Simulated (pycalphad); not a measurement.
An equivalent pycalphad script:

```python
from pycalphad import Database, equilibrium, calculate, variables as v
import numpy as np
db = Database('COST507.tdb')
comps = ['SN', 'AL', 'VA']
phases = ['BCT_A5', 'FCC_A1', 'LIQUID']
eq = equilibrium(db, comps, phases, {v.X('AL'): 0.384, v.T: np.arange(650, 299, -10), v.P: 101325, v.N: 1}, output=['HM', 'SM'])
```

All values are pycalphad results on the COST 507 light-alloy database (1999) (1 atm), not direct measurements. The database dates from 1999; later assessments differ in places, in temperatures and in the compounds included. Amounts are mole fractions of atoms.

Results at three of the temperatures:

```
T = 570.00 K, P = 101325 Pa, N = 1 mol of atoms
G = -27497 J/mol, H = 12593 J/mol, S = 70.33 J/(mol K)  (SER reference)
chemical potentials (J/mol): Sn -33033, Al -18615
phase             fraction      x(Sn)      x(Al)
LIQUID              0.6438     0.9567     0.0433
FCC_A1              0.3562   0.000134     0.9999
```

```
T = 540.00 K, P = 101325 Pa, N = 1 mol of atoms
G = -25415 J/mol, H = 11541 J/mol, S = 68.44 J/(mol K)  (SER reference)
chemical potentials (J/mol): Sn -30484, Al -17283
phase             fraction      x(Sn)      x(Al)
LIQUID              0.6357     0.9690     0.0310
FCC_A1              0.3643   8.07e-05     0.9999
```

```
T = 350.00 K, P = 101325 Pa, N = 1 mol of atoms
G = -14951 J/mol, H = 1379 J/mol, S = 46.66 J/(mol K)  (SER reference)
chemical potentials (J/mol): Sn -18031, Al -10010
phase             fraction      x(Sn)      x(Al)
BCT_A5              0.6165     0.9992   0.000769
FCC_A1              0.3835   1.98e-07     1.0000
```

Changes of the phase set, refined by bisection:

```
T (K)     phases above     phases below
-----  ---------------  ---------------
502.4  FCC_A1 + LIQUID  BCT_A5 + FCC_A1
```

FCC_A1 is fcc; BCT_A5 is bct (Sn).
